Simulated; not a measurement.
**Input and output of a self-consistent single point for Zn3Cu (P6_3/mmc, 8 atoms in the cell) (unnamed code)**

Level of theory: r2SCAN, harder PAW files (source: dft) made with PBE (plane waves; the unnamed code).

Input as run:

Input for a build of the unnamed code from before 0.2:
```yaml
# Zn3Cu
crystal:
  lattice:
    - [5.530570, 0.000000, 0.000000]
    - [-2.765285, 4.789614, 0.000000]
    - [0.000000, 0.000000, 4.435946]
  atoms:
    - { symbol: Zn, position_ang: [2.765285, 3.249274, 1.108987] }
    - { symbol: Zn, position_ang: [-1.431312, 4.019444, 3.326960] }
    - { symbol: Zn, position_ang: [1.333973, 0.770170, 1.108987] }
    - { symbol: Zn, position_ang: [-0.000000, 1.540340, 3.326960] }
    - { symbol: Zn, position_ang: [4.196597, 0.770170, 1.108987] }
    - { symbol: Zn, position_ang: [1.431312, 4.019444, 3.326960] }
    - { symbol: Cu, position_ang: [-0.000003, 3.193078, 1.108987] }
    - { symbol: Cu, position_ang: [2.765288, 1.596536, 3.326960] }
basis:
  ecutwfc: 51.4 Ry
kpoints:
  mp_grid: { grid: [4, 4, 5] }
hamiltonian:
  xc: r2scan
  pseudopotentials: { kind: paw, source: dft }
scf:
  occupations: { method: fermi_dirac, width: 0.01 Ry }
output:
  forces: true
  eigenvalues: true
  stress: true
```

Output, abridged:

```
WARN the atoms were moved onto the symmetric positions of the space group found under crystal.symmetry.tolerance 1.0e-5 (fractional …
WARN basis.ecutwfc = 699.3326265218916 eV is below the records' recommended cutoff, and the density's cutoff is lower with it unless basis.ecutrho_ratio is …
WARN dft: RAYON_NUM_THREADS=1 ignored (pool sized by the plan → 1); use --threads N
scf.n_bands auto-derived: 96 (N_el = 158.0; filled up to band 79; 95 by the electrons, moments and atoms)
Pseudopotentials: kind: paw
Pseudopotential: Zn, paw, valence charge 20
Pseudopotential: Cu, paw, valence charge 19
Crystal: 8 atoms, lattice volume = 117.505 Å³
Basis set: ecut = 699.3326265218916 eV, 4945 PW (Γ), exchange–correlation on 192×192×160 points (64 copies of the dense FFT grid, shifted against one another)
Bands: 96, of which v1, the nominal top of the filled ones, is band 79 counted from 1 (78 counted from 0)
Symmetry: 24 space group operations
Space group: P63/mmc (ITA 194), of the structure as read, at distance tolerance 4.9e-5 Å
k-points: 12 of 80
PAW frozen core: Zn, regenerated for the run's functional
PAW frozen core: Cu, regenerated for the run's functional
Initial density: superposition of atomic densities (chi_scale 0.1, normalization cell, long waves kept (reshape's long-wave potential 0.01 eV rms))
Initial wavefunctions: pseudopotential atomic-orbital guess
Eigensolver: davidson
Functional: x = r2scan, c = r2scan; τ floored in thin density (d = 2e-4 eV/Å³)
SCF iter   1: F=—  HF=-58205.526169 eV  |F-HF|=—  |Δ(HF+E_count)|=         —  Δρ=2.24e-1  dr2=5.73e1  dr2_τ=1.80e0  ethr=3.10e-3  ⟨swp⟩=4.9  Hψ=3701  notcnv=0  defer=17
all-band conjugate gradients solve this SCF's bands
preconditioner: auto → Kerker (q_TF=auto, 2.866 Å⁻¹)
SCF iter   2: F=—  HF=-58209.545042 eV  |F-HF|=—  |Δ(HF+E_count)|=    4.02e0  Δρ=2.09e-1  dr2=2.72e1  dr2_τ=1.99e0  ethr=3.10e-3  ⟨swp⟩=4.0  Hψ=3163  notcnv=0  defer=55
SCF iter   3: F=—  HF=-58201.037767 eV  |F-HF|=—  |Δ(HF+E_count)|=    8.51e0  Δρ=6.44e-2  dr2=2.59e0  dr2_τ=2.96e-1  ethr=3.10e-3  ⟨swp⟩=3.0  Hψ=2438  notcnv=0  defer=72
SCF iter   4: F=—  HF=-58200.731727 eV  |F-HF|=—  |Δ(HF+E_count)|=   3.06e-1  Δρ=2.30e-2  dr2=6.20e-1  dr2_τ=3.00e-2  ethr=1.64e-3  ⟨swp⟩=2.2  Hψ=2344  notcnv=0  defer=72
SCF iter   5: F=—  HF=-58200.720905 eV  |F-HF|=—  |Δ(HF+E_count)|=   1.08e-2  Δρ=6.96e-3  dr2=5.66e-2  dr2_τ=2.26e-3  ethr=3.92e-4  ⟨swp⟩=2.1  Hψ=1538  notcnv=0  defer=70
SCF iter   6: F=—  HF=-58200.715885 eV  |F-HF|=—  |Δ(HF+E_count)|=   5.02e-3  Δρ=2.86e-3  dr2=9.90e-3  dr2_τ=2.63e-4  ethr=3.59e-5  ⟨swp⟩=2.0  Hψ=1609  notcnv=0  defer=70
SCF iter   7: F=—  HF=-58200.716188 eV  |F-HF|=—  |Δ(HF+E_count)|=   3.03e-4  Δρ=1.32e-3  dr2=2.73e-3  dr2_τ=7.60e-5  ethr=6.26e-6  ⟨swp⟩=2.0  Hψ=1632  notcnv=0  defer=70
SCF iter   8: F=—  HF=-58200.716292 eV  |F-HF|=—  |Δ(HF+E_count)|=   1.03e-4  Δρ=4.61e-4  dr2=3.77e-4  dr2_τ=1.13e-5  ethr=1.73e-6  ⟨swp⟩=2.0  Hψ=1646  notcnv=0  defer=70
SCF iter   9: F=—  HF=-58200.716307 eV  |F-HF|=—  |Δ(HF+E_count)|=   1.49e-5  Δρ=1.23e-4  dr2=1.99e-5  dr2_τ=8.22e-7  ethr=2.39e-7  ⟨swp⟩=2.0  Hψ=1651  notcnv=0  defer=70
SCF iter  10: F=—  HF=-58200.716500 eV  |F-HF|=—  |Δ(HF+E_count)|=   1.93e-4  Δρ=4.76e-5  dr2=3.14e-6  dr2_τ=1.05e-7  ethr=1.26e-8  ⟨swp⟩=1.8  Hψ=1153  notcnv=0  defer=70
SCF iter  11: F=-58200.716500 eV  HF=-58200.716500 eV  |F-HF|=5.36e-8  |Δ(HF+E_count)|=   2.98e-7  Δρ=5.99e-6  dr2=3.39e-8  dr2_τ=1.34e-9  ethr=6.33e-11  ⟨swp⟩=9.2  Hψ=6064  notcnv=0
SCF 1 converged in 11 iterations: F = -58200.716500 eV  dr2 = 3.39e-8
SCF converged after 11 iterations
Free energy (F): -58200.716500 eV
Harris-Foulkes:  -58200.716500 eV  (|F-HF|=5.36e-8)
Internal energy: -58200.537607 eV  (E = F + TS)
E sigma→0 (E₀):  -58200.627053 eV
Entropy (-TS):   -0.178893 eV (-22.362 meV/atom)
Fermi energy:    13.855298 eV
--- Per-component energies (eV) ---
  E_band       = -4281.855284
  E_kinetic    = 4385.585259
  E_local      = -46031.172935  (includes V_loc(G=0)·N_el)
  E_nonlocal   = 6610.879591
  E_hartree    = 17543.512325
  E_xc         = -1087.017388
  E_vxc        = -1629.651234  (∫ρ·V_xc dr)
  E_paw        = -13167.031695  (= ΣΔE_a)
  E_vpaw       = -2835.407303  (= ΣTr[D̂ρ^β])
  E_aug_tail   = 0.001047  (compensation charges beyond the density's cutoff)
  E_vtau       = 130.874215  (kinetic-family band-sum trace: ∫τ·v_τ [+ j·A + Jᵃ·Aᵃ] dr)
  E_ewald      = -26452.864322
  E_core_change = -2.429488  (= ΣΔE_core)
  E_smearing   = -0.178893  (= −TS)
  E_closure    = -0.000000  (closes the sum)
  Σ components = -58200.716500   (vs F -58200.716500, Δ=0.00e0)
--- Forces (eV/Å), atoms counted from 1 ---
  atom   1  Zn    -0.00000000    -0.68058023     0.00000000
  atom   2  Zn     0.58939977    -0.34029011     0.00000000
  atom   3  Zn     0.58939977     0.34029011     0.00000000
  atom   4  Zn     0.00000000     0.68058023     0.00000000
  atom   5  Zn    -0.58939977     0.34029011     0.00000000
  atom   6  Zn    -0.58939977    -0.34029011     0.00000000
  atom   7  Cu    -0.00000000     0.00000000     0.00000000
  atom   8  Cu     0.00000000    -0.00000000     0.00000000
  max |Σ_I F_I| component: 2.22e-16 eV/Å
--- Stress (GPa, compression-positive) ---
       -8.164214       0.000000       0.000000
       -0.000000      -8.164214       0.000000
        0.000000       0.000000     -10.952424
  P = ⅓ Tr σ = -9.0936 GPa (-90.936 kbar)
  The stress holds the Pulay correction. Without it, at fixed plane waves, as pw.x and ABINIT print it: P = -9.1605 GPa
--- Band table (eV; the first three rows and the last of 12) ---
  k-point 0: bands = ["-116.7219", "-116.7200", "-116.7200", "-116.7196", "-116.7189", "-116.7189", "-102.7204", "-102.7204", "-69.2720", "-69.2675", "-69.2646", "-69.2574", "-69.2574", "-69.2571", "-69.2571", "-69.2541", "-69.2541", "-69.2464", [...]
  k-point 1: bands = ["-116.7216", "-116.7199", "-116.7199", "-116.7198", "-116.7190", "-116.7190", "-102.7204", "-102.7204", "-69.2718", "-69.2690", "-69.2615", "-69.2585", "-69.2585", "-69.2575", "-69.2575", "-69.2529", "-69.2529", "-69.2479", [...]
  k-point 2: bands = ["-116.7211", "-116.7204", "-116.7196", "-116.7196", "-116.7193", "-116.7193", "-102.7204", "-102.7204", "-69.2712", "-69.2703", "-69.2591", "-69.2591", "-69.2584", "-69.2584", "-69.2557", "-69.2516", "-69.2516", "-69.2501", [...]
  k-point 11: bands = ["-116.7208", "-116.7201", "-116.7198", "-116.7197", "-116.7194", "-116.7193", "-102.7204", "-102.7204", "-69.2677", "-69.2671", "-69.2601", "-69.2600", "-69.2580", "-69.2575", "-69.2549", "-69.2535", "-69.2523", "-69.2515", [...]
```

The run converged in 11 iterations.

The starting cell was generated: these elements placed on a structure prototype, without a prior relaxation; it need not be a known phase or ordering of this composition. Spin polarisation is off. With a pressure of about -9 GPa the cell is away from its equilibrium volume at this level. The unnamed code's pressure includes its estimate of the finite-basis (Pulay) stress. The cutoff lies below the one recommended for these files.
